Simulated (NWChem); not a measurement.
System: C3H3NOSi; SMILES N#CC1=CO[SiH2]1

```xyz
9

N      0.1408    -3.0104     0.0000
C      0.0113    -1.8553     0.0000
C     -0.1047    -0.4553     0.0000
C     -1.2028     0.3534     0.0000
O     -0.8444     1.6552     0.0000
Si     0.8340     1.1450     0.0000
H     -2.2737     0.1154     0.0000
H      1.5389     1.5831    -1.2303
H      1.5389     1.5831     1.2303
```
Atoms are numbered in this order, from 1.

Program: NWChem. The geometry was optimised at PBE0/def2-SVP. Level: PBE0/def2-SVP with SMD (1 M gas to 1 M solution), gas-phase geometry. Reactions with the solvent are ignored.

Question: Among these, which solvent gives the lowest value of “dipole in solution (D)”?
(A) acetone
(B) cyclohexane
(C) water
(D) diethyl ether

Answer: B, cyclohexane. Values: cyclohexane 4.45; diethyl ether 4.81; water 5.02; acetone 5.11
